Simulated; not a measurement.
## Habitual settings against a tight run: Nb3B2 (P1, 10 atoms in the cell)

Self-consistent single point.

```yaml
crystal:
  lattice:
    - [6.23279, 0.00000, 0.00000]
    - [0.00000, 6.23279, 0.00000]
    - [0.00000, 0.00000, 3.31147]
  atoms:
    - { symbol: Nb, position: [0.98987, 0.99304, 0.01800] }
    - { symbol: Nb, position: [0.49757, 0.49651, 0.99598] }
    - { symbol: Nb, position: [0.82692, 0.32486, 0.49466] }
    - { symbol: Nb, position: [0.18518, 0.67379, 0.49150] }
    - { symbol: Nb, position: [0.67261, 0.83248, 0.49140] }
    - { symbol: Nb, position: [0.32052, 0.17825, 0.49515] }
    - { symbol: B, position: [0.61101, 0.10540, 0.99026] }
    - { symbol: B, position: [0.39227, 0.90540, 0.01218] }
    - { symbol: B, position: [0.89888, 0.60031, 0.00632] }
    - { symbol: B, position: [0.10516, 0.38996, 0.00455] }
```

Computed with PBEsol, PAW files made with PBE (plane waves).

Base settings: basis.ecutwfc = 420 eV; kpoints.mp_grid.grid = 4 4 7; hamiltonian.xc = pbesol; hamiltonian.pseudopotentials = {kind: paw} (the program's default PAW files); scf.occupations.method = cold; scf.occupations.width = 0.1 eV.

Tight run (finer mesh or higher cutoff; not a proven limit): basis.ecutwfc: 420 eV → 590 eV; kpoints.mp_grid.grid: 4 4 7 → 6 6 10; scf.convergence.dr2_threshold: default (1e-07 eV) → 1e-09 eV. It gave Fermi level (on the code's own zero) 17.26 eV; pressure -7.22 GPa; largest force (vector length) 1.693 eV/Å.

Quick runs, as changes from the base:
- A: the base itself
- B: kpoints.mp_grid.grid: 4 4 7 → 4 4 4; hamiltonian.xc: pbesol → lda; scf.convergence.dr2_threshold: default (1e-07 eV) → 0.001 eV [LDA (PW92)]
- C: basis.ecutwfc: 420 eV → 250 eV; kpoints.mp_grid.grid: 4 4 7 → 1 1 1; scf.convergence.dr2_threshold: default (1e-07 eV) → 0.001 eV
- D: basis.ecutwfc: 420 eV → 210 eV; kpoints.mp_grid.grid: 4 4 7 → 4 4 4
- E: basis.ecutwfc: 420 eV → 295 eV; kpoints.mp_grid.grid: 4 4 7 → 4 4 4; scf.occupations.width: 0.1 eV → 0.272 eV; scf.convergence.dr2_threshold: default (1e-07 eV) → 0.001 eV

Energies are extrapolated to zero smearing width, which holds to low order in the width alone.

Dashes: energy of B, another energy zero.

† marks runs with another functional, U, potentials or spin treatment: their distance from the tight run is not a convergence error alone.

The count of work is k-points × plane waves × bands × iterations; it is no time. 

Pressures in the table are the program's without its Pulay estimate, at a fixed set of plane waves; the tight run's value above holds the estimate.

The starting cell comes from a database of computed structures (which also holds hypothetical and non-ambient phases and stackings), without a prior relaxation at this level. Its atoms were displaced at random from the sites of space group no. 127. Spin polarisation is off. In the base run, with a pressure of about -7 GPa the cell is away from its equilibrium volume at this level. In the base run, forces exceed 1 eV/Å.

```
run  energy less tight (meV/atom)  pressure less tight (GPa)  largest miss in a force vector (eV/Å)  count of work / tight
---  ----------------------------  -------------------------  -------------------------------------  ---------------------
A                             0.8                       0.01                                  0.040                   0.16
B†                              –                      -4.35                                  0.224                  0.065
C                           462.0                     -17.69                                  4.635                 0.0011
D                           987.5                     -56.66                                  0.414                  0.031
E                            42.3                      -3.31                                  0.151                  0.038
```

Among the runs at the tight run's level, the energy misses run from 0.8 to 987.5 meV/atom.

Left out of this page: 1 run of the series outside the window shown, repeating another row's setting, or not comparable.

Keys are those of the program.
